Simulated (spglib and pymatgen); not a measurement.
Simulated powder pattern, Cu Kα, λ = 1.54184 Å (kinematic, ideal powder, no thermal factors, no anomalous dispersion; the 14 strongest lines at most, above 1 %, up to 2θ = 90°):

| 2θ (°) | I/Imax (%) |
|---|---|
| 24.01 | 8.2 |
| 32.13 | 23 |
| 32.78 | 5.5 |
| 33.51 | 100 |
| 36.19 | 52 |
| 46.08 | 43 |
| 47.58 | 14 |
| 58.16 | 41 |
| 60.76 | 28 |
| 67.21 | 13 |
| 68.39 | 9.6 |
| 77.22 | 8.8 |
| 78.79 | 9.8 |
| 86.76 | 9.4 |

Q: Pick the candidate that matches the pattern.
(A) Eu(FeSi)2, I4/mmm (No. 139), a = b = 3.9257 Å, c = 10.2631 Å, α = β = γ = 90.00°
(B) FeAsSe, P2₁/c (No. 14), a = 5.8933 Å, b = 5.8357 Å, c = 5.9346 Å, α = γ = 90.00°, β = 112.87°
(C) Eu(CoAs)2, I4/mmm (No. 139), a = b = 4.0239 Å, c = 10.4169 Å, α = β = γ = 90.00°
(D) Eu(FeAs)2, I4/mmm (No. 139), a = b = 3.9398 Å, c = 10.9268 Å, α = β = γ = 90.00°

A: D, Eu(FeAs)2, I4/mmm (No. 139), a = b = 3.9398 Å, c = 10.9268 Å, α = β = γ = 90.00°

Other candidates: FeAsSe, DFT-relaxed, Materials Project mp-1101894; Eu(FeSi)2, DFT-relaxed, Materials Project mp-582357; Eu(CoAs)2, DFT-relaxed, Materials Project mp-570456.

The structure is the DFT-relaxed one (GGA, GGA+U or r2SCAN) of Materials Project entry mp-20890. Analysis: spglib and pymatgen, 0.01 Å.
